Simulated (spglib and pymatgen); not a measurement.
Simulated powder pattern, Co Kα, λ = 1.79026 Å (kinematic, ideal powder, no thermal factors, no anomalous dispersion; the 14 strongest lines at most, above 1 %, up to 2θ = 90°):

| 2θ (°) | I/Imax (%) |
|---|---|
| 31.42 | 12 |
| 32.18 | 25 |
| 33.75 | 15 |
| 35.93 | 80 |
| 36.63 | 84 |
| 38.04 | 100 |
| 47.31 | 12 |
| 53.84 | 30 |
| 56.88 | 19 |
| 58.91 | 20 |
| 59.85 | 16 |
| 66.89 | 13 |
| 73.56 | 16 |
| 77.53 | 21 |

Q: To which candidate does the pattern belong?
A. La4MgCo, F-43m (No. 216), a = b = c = 14.1786 Å, α = β = γ = 90.00°
B. La4MgRu, F-43m (No. 216), a = b = c = 14.3226 Å, α = β = γ = 90.00°
C. La3MgBi5, P6₃/mcm (No. 193), a = b = 9.8670 Å, c = 6.6118 Å, α = β = 90.00°, γ = 120.00°
D. LaMg2Cu9, P6₃/mmc (No. 194), a = b = 5.0383 Å, c = 16.0407 Å, α = β = 90.00°, γ = 120.00°

A: C, La3MgBi5, P6₃/mcm (No. 193), a = b = 9.8670 Å, c = 6.6118 Å, α = β = 90.00°, γ = 120.00°

Other candidates: La4MgCo, DFT-relaxed, Materials Project mp-569582; La4MgRu, DFT-relaxed, Materials Project mp-605878; LaMg2Cu9, DFT-relaxed, Materials Project mp-510643.

The structure is the DFT-relaxed one (GGA, GGA+U or r2SCAN) of Materials Project entry mp-568964. Worked out with spglib and pymatgen to 0.01 Å.
